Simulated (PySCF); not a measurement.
C2H6O2Si2, SMILES C1=CO[SiH2][SiH2]O1.

Coordinates come from a B3LYP-D3(BJ)/def2-SVP optimisation. The structure was generated by enumeration, and PubChem lists no compound with its InChIKey, so it may never have been made.

Two levels are set side by side: TDA-PBE/def2-SVPD (PySCF) and TDA-PBE0/def2-SVPD (PySCF). Vertical, same geometry. The lowest singlet is HOMO→LUMO 100 % with PBE and HOMO→LUMO 99 % with the other functional; states are paired by order. Differences are taken from unrounded values.

| quantity | TDA-PBE0 |
|---|---|
| lowest singlet excitation (eV) | 4.23 |
| lowest triplet excitation (TDA) (eV) | 4.04 |

Task: What does TDA-PBE give, and how far is it from TDA-PBE0? (The exact figures need the calculation; the answer reports its results.)

Result: 
| quantity | TDA-PBE | TDA-PBE minus TDA-PBE0 |
|---|---|---|
| lowest singlet excitation (eV) | 3.52 | -0.72 |
| lowest triplet excitation (TDA) (eV) | 3.38 | -0.65 |

A lower first singlet is the usual sign of a functional without exact exchange. Differences between two approximate levels are no errors against the true value.

Rough cost on one machine, each run with all the roots and properties that it gave: TDA-PBE0 against TDA-PBE about 2 times.
